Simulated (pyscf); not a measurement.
•H₂Ge–GeH₃ (SMILES [GeH2][GeH3]), doublet

Gas-phase minimum from PySCF at ωB97X-D3(BJ)/def2-SVP, one conformer. Other isomers of •H₂Ge–GeH₃ were not searched in full and may lie lower. 

SMILES: [GeH2][GeH3]
```xyz
7

Ge    -0.4632    -1.1120     0.9683
Ge     0.9497     0.8046     0.6512
H      0.1358    -2.1509     1.9381
H     -0.8360    -1.8137    -0.3535
H      2.2995     0.4150     0.0207
H      0.2458     1.8094    -0.2729
H      1.2145     1.4727     2.0087
```
Charge 0, spin multiplicity 2.

Bonded distances (Å): Ge1–Ge2 2.402, Ge1–H3 1.542, Ge1–H4 1.542, Ge2–H5 1.540, Ge2–H6 1.536, Ge2–H7 1.536. Angles (°): Ge2–Ge1–H3 113.1, Ge2–Ge1–H4 113.1, H3–Ge1–H4 109.0, Ge1–Ge2–H5 111.6, Ge1–Ge2–H6 109.4, Ge1–Ge2–H7 109.4, H5–Ge2–H6 108.7, H5–Ge2–H7 108.7, H6–Ge2–H7 109.0.

Properties at ωB97X-D3(BJ)/def2-SVP:

```json
{
 "harmonic_wavenumbers_unscaled": "107, 281, 376, 400, 565, 582, 808, 879, 904, 904, 2137, 2155, 2162, 2188, 2190 cm⁻¹",
 "zero_point_energy": "23.8 kcal/mol",
 "rotational_symmetry_number": "1",
 "Entropy of this conformer at 298 K and 1 atm, rigid rotor and harmonic oscillator, modes under 100 cm⁻¹ raised to 100": "316.0 J/(mol K)",
 "dipole_moment": "0.14 D",
 "Spin expectation value S2": "0.752"
}
```

Single-point totals, which compare only within one level (frozen core for MP2 and CC):

```tsv
level	total energy (hartree)
ωB97X-D3(BJ)/def2-TZVP	-4156.88719
PBE/def2-TZVP	-4156.32213
r²SCAN/def2-TZVP	-4156.94711
B3LYP-D3(BJ)/def2-TZVP	-4157.07501
PBE0-D3(BJ)/def2-TZVP	-4156.44208
M06-2X/def2-TZVP	-4156.95792
ωB97M-D3(BJ)/def2-TZVP	-4157.00276
UHF/def2-TZVPP	-4153.61278
MP2/def2-TZVPP	-4154.12156
CCSD/def2-TZVPP	-4154.14716
CCSD(T)/def2-TZVPP	-4154.16508
```

Soft torsions are taken as harmonic, which can shift the entropy by several J/(mol K). The CCSD(T) − MP2 part came from the unnamed code, without density fitting, on the same reference. The frozen core leaves the outer d or s,p core shells of the metals and heavy elements correlated in the MP2 and CC values, and def2-TZVPP describes them poorly, so these totals are far from the basis limit. Elements up to Kr have no core potential and no relativistic terms here.
